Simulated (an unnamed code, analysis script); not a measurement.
Records of electronic-structure calculations.

Energy of spin spirals in a MnS2 monolayer. The cell holds 3 atoms: 1 Mn and 2 S. Cell: a = 3.362 Å, b = 3.362 Å, c = 17.614 Å, α = 90.0°, β = 90.0°, γ = 120.0°. It derives from MnS2. One layer cut from the bulk crystal, 15 Å of vacuum.; then relaxed. Vacuum lies along c. The calculation used PBE with U = 2 eV on Mn d (ortho-atomic projectors), PAW set soft_1; spin spirals by the generalised Bloch theorem, no spin–orbit coupling (and 2 further levels or steps) in the unnamed code and analysis script 1, with cutoff 420 eV, 12×12×1 k-mesh, Fermi-Dirac occupations, smearing width 0.02 eV, cone angle 45 °, directions locked on, wavevectors 7, starting moments 3.1 0 0 μB in one of its runs. The highest frozen magnon on the path is 63.9 meV and the lowest point of the path is q = 0. The highest point is 23.9 meV a magnetic atom. The J of the nearest shell is 5.66 meV. The mean-field temperature is 187 K. No spiral that was run lies below the ferromagnetic state at q = 0, and winding the moments costs up to 23.9 meV a magnetic atom. The fitted couplings put a lower state at a point not run, q = (-0.062, -0.063, 0) and about -0.37 meV, so the order is not settled by the path. The program's warnings: symmetry auto disabled. The fit misses by 0.46 % of the energy range, so the shells describe the path well, though few points can't fix distant couplings. In a sheet or chain isotropic couplings alone give no order above 0 K (Mermin and Wagner), so the mean-field number is only an energy scale.

Measured cost of this study's runs, whether or not they are used above (unnamed code, MnS2, 3 atoms, cutoff 420 eV), on shared hosts:

| run | level | k-mesh | hardware | runs | wall time |
| --- | --- | --- | --- | --- | --- |
| relaxation of atoms | PBE+U, spin-polarised | 6×6×1 | 4 threads of Arm Neoverse V2 | 1 | 4.4 s |
| SCF, from a saved state | PBE+U, spin spiral | 12×12×1 | 2 threads of Arm Neoverse V2 | 7 | 2 to 2.7 min each |

Each time is that of one step. Some steps read the files of earlier runs, which need not all be listed here.

[Hosts, paths, dates, database ids (printed as entryN), source tags and the programs' standing remarks are cut or masked in the printed files.]
